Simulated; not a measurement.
A user runs the program on the (100) slab of TiTe2 (cut from a parent of space group no. 164; 6 atoms in the cell) and asks whether the run is sound. The aim is a self-consistent single point with DFT, PBE, plane waves, default PAW files.

Cell that was meant: a = 3.8449 Å, b = 6.7545 Å, c = 19.5198 Å, α = 90.00°, β = 90.00°, γ = 90.00°.

Part of the input:

Input for the program:
```yaml
  lattice:
    - [3.844861, 0.000000, 0.000000]
    - [0.000000, 6.754529, 0.000000]
    - [0.000000, 0.000000, 8.019809]
  atoms:
    - { symbol: Ti, position: [0.928571, 0.000000, 0.293523] }
    - { symbol: Ti, position: [0.428571, 0.000000, 0.706489] }
    - { symbol: Te, position: [0.428571, 0.749830, 0.155864] }
    - { symbol: Te, position: [0.428571, 0.250170, 0.431170] }
    - { symbol: Te, position: [0.928571, 0.749830, 0.568830] }
    - { symbol: Te, position: [0.928571, 0.250170, 0.844136] }
basis:
  ecutwfc: 420.0 eV
kpoints:
```

The program printed (abridged):

```
WARN dft: RAYON_NUM_THREADS=1 ignored (pool sized by the plan → 1); use --threads N
Pseudopotentials: kind: paw
   [... lines left out ...]
Symmetry: 2 space group operations
Space group: Pm (ITA 6), of the structure as read, at distance tolerance 5.9e-5 Å
k-points: 6 of 15 (time reversal used)
Initial density: superposition of atomic densities (neutral atoms: chi_scale 0, normalization atom), corrected by the library's trained network
Initial wavefunctions: pseudopotential atomic-orbital guess
Eigensolver: davidson
Functional: x = pbe(κ = 0.804, μ = 0.2195149727645171), c = pbe(β = 0.06672455060314922)
SCF iter   1: F=—  HF=-32921.820425 eV  |F-HF|=—  |Δ(HF+E_count)|=         —  Δρ=5.13e-3  dr2=3.81e-2  ethr=1.77e-3  p=0.000 e·Å  D=5.43e-5 V/Å  ΔV_dip=-0.00 eV  dr2_dipole=2.84e-7  V_vac-E_F(+/−)=1.24/1.45 eV  ⟨swp⟩=6.7  Hψ=1187  notcnv=0
all-band conjugate gradients solve this SCF's bands
efield: sawtooth ramp at fractional position 0.9500 (placed from the atoms, in the widest stretch of the axis that holds none …
   [... lines left out ...]
WARN: efield: at this solve's end the planar-averaged density reaches 5.99e-1 e/Å³ inside the ramp window [0.8253, 0.1747] (bound 1e-5 e/Å³) …
SCF 1 converged in 7 iterations: F = -32921.819280 eV  dr2 = 6.23e-8
Free energy (F): -32921.819280 eV
Internal energy: -32921.773529 eV  (E = F + TS)
E sigma→0 (E₀):  -32921.796405 eV
Entropy (-TS):   -0.045751 eV (-7.625 meV/atom)
Fermi energy:    6.961459 eV
Dipole field:    D = 0.000008 V/Å  (p = 0.000010 e·Å, saw-weighted, corrected)
Work function:   Φ+ = withheld (plateau slope 7.4e0 eV/Å)   Φ− = withheld (plateau slope 3.5e0 eV/Å)
Levels:          The Fermi level and band energies are counted from a zero that moves with the ramp; work functions are not
Vacuum region:   at the solve's end the planar-averaged density reaches 5.99e-1 e/Å³ inside the ramp window [0.8253, 0.1747] (bound 1e-5 e/Å³)
--- Forces (eV/Å), atoms counted from 1 ---
  atom   1  Ti     0.00000000    -0.97436867     0.13471778
  atom   2  Ti     0.00000000     0.97420655    -0.13478684
  atom   3  Te     0.00000000     0.66717464    -0.21175601
  atom   4  Te     0.00000000    -0.09272640    -0.08176331
  atom   5  Te     0.00000000     0.09279898     0.08191090
  atom   6  Te     0.00000000    -0.66708439     0.21152787
```

Question: Is this run sound? If not, what is wrong?

Answer: The run is not sound. The fault is too little vacuum between periodic images. Layers that are a few Å apart interact, so the cell no longer models an isolated surface or sheet. To fix it, widen the vacuum. The run converged in 7 iterations without an error; against the sound input the free energy drops by 70.3 meV/atom and the largest force goes from 1.236 to 0.984 eV/Å.

The sound input it was made from differs as follows (other fixes are possible):
```diff
-    - [0.000000, 0.000000, 8.019809]
+    - [0.000000, 0.000000, 19.519800]
-    - { symbol: Ti, position: [0.928571, 0.000000, 0.293523] }
-    - { symbol: Ti, position: [0.428571, 0.000000, 0.706489] }
-    - { symbol: Te, position: [0.428571, 0.749830, 0.155864] }
-    - { symbol: Te, position: [0.428571, 0.250170, 0.431170] }
-    - { symbol: Te, position: [0.928571, 0.749830, 0.568830] }
-    - { symbol: Te, position: [0.928571, 0.250170, 0.844136] }
+    - { symbol: Ti, position: [0.928571, 0.000000, 0.415168] }
+    - { symbol: Ti, position: [0.428571, 0.000000, 0.584837] }
+    - { symbol: Te, position: [0.428571, 0.749830, 0.358610] }
+    - { symbol: Te, position: [0.428571, 0.250170, 0.471721] }
+    - { symbol: Te, position: [0.928571, 0.749830, 0.528279] }
+    - { symbol: Te, position: [0.928571, 0.250170, 0.641390] }
```

With that input, the run converged in 8 iterations: free energy E − TS (on the zero of these files) -32921.3977 eV; Fermi level (on the code's own zero) 0.04 eV; largest force (vector length) 1.236 eV/Å (DFT, PBE, plane waves, default PAW files).

On the sound input: the starting cell comes from a database of computed structures (which also holds hypothetical and non-ambient phases and stackings), without a prior relaxation at this level. The slab is cut from that crystal, and its faces are unrelaxed. Its lattice was rescaled in the plane by a random factor within 2.5 % of one. Spin polarisation is off, so a magnetic state, if there is one, cannot be reached. Forces in this geometry exceed 1 eV/Å.
